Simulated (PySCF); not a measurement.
Gas-phase reaction: 2 InH3 + C3H3 (propargyl) ⇌ 2 InCH3 + CH3

Method: PySCF energies (xtb for GFN2) plus ideal-gas RRHO corrections (1 bar). † marks an energy on the PBE0/def2-TZVP geometry and frequencies; other levels use their own. MP2 and CCSD(T) freeze the core. Open shells (unrestricted): C3H3 (propargyl) (multiplicity 2), CH3 (multiplicity 2); the rest are closed-shell singlets. GFN2 has no spin-polarisation term. B3LYP is the form with VWN-RPA correlation. In: scalar-relativistic def2 core potential, no spin-orbit coupling. InH3, InCH3: computed as isolated molecules; such fragments, hydroxides, amides, oligomers or adducts are transient or little studied in the gas. MP2 isn't extrapolated to the basis-set limit; its ΔH°(298 K) is -297.5 kJ in def2-SVP and -347.6 kJ in def2-TZVPP. CCSD(T) isn't extrapolated to the basis-set limit; its ΔH°(298 K) is -272.9 kJ in def2-SVP and -287.3 kJ in def2-TZVPP. The harmonic model lacks anharmonicity and excited electronic states, which grow with temperature; levels with a mode under 35 cm⁻¹ are left out. Warning, large T1 diagnostic: C3H3 (propargyl) (CCSD(T)/def2-SVP†). Warning, spin contamination: C3H3 (propargyl) (CCSD(T)/def2-SVP†, HF/def2-TZVP†, MP2/def2-SVP†).

```tsv
level	ΔE electronic, kJ	ΔH°(298 K), kJ	ΔS°(298 K), J/K	ΔG°(1000 K), kJ
B3LYP/def2-TZVP†	-348	-291	1	-283
CCSD(T)/def2-SVP†	-330	-273	1	-265
GFN2-xTB	-309	-246	4	-239
HF/def2-TZVP†	-308	-251	1	-243
M06-2X/def2-TZVP†	-361	-304	1	-296
MP2/def2-SVP†	-354	-298	1	-290
ωB97M-V/def2-TZVP†	-318	-261	1	-253
```
ΔH° is lowest at M06-2X/def2-TZVP† and highest at GFN2-xTB. No reference value is set beside these.
